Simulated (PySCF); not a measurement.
Gas-phase reaction: GeSe + 6 F ⇌ SeF₄ + GeF₂

Computed with PySCF and rigid-rotor harmonic-oscillator thermochemistry at 1 bar. † marks an energy on the PBE0/def2-TZVP geometry and frequencies; other levels use their own. CCSD(T) freezes the core. 6-31G* has spherical d functions here. Open shells (unrestricted): F (multiplicity 2); the rest are closed-shell singlets. Spin-orbit splitting is ignored; it lowers the true energy and changes the entropy of F. Ge, Se: all electrons, no relativistic terms. CCSD(T) isn't extrapolated to the basis-set limit.

| level | ΔH°(298 K), kJ |
|---|---|
| CCSD(T)/def2-SVP† | -1623 |
| HF/6-31G* | [?] |
| PBE/def2-TZVP† | [?] |
| PBE0/def2-QZVP† | -1893 |
| LDA/def2-TZVP† | [?] |
| ωB97M-V/def2-TZVP† | -1933 |
| ωB97X-V/def2-TZVP† | -1938 |

Complete the blanks.


- HF/6-31G*, ΔH°(298 K), kJ: -945
- PBE/def2-TZVP†, ΔH°(298 K), kJ: -2060
- LDA/def2-TZVP†, ΔH°(298 K), kJ: -2498
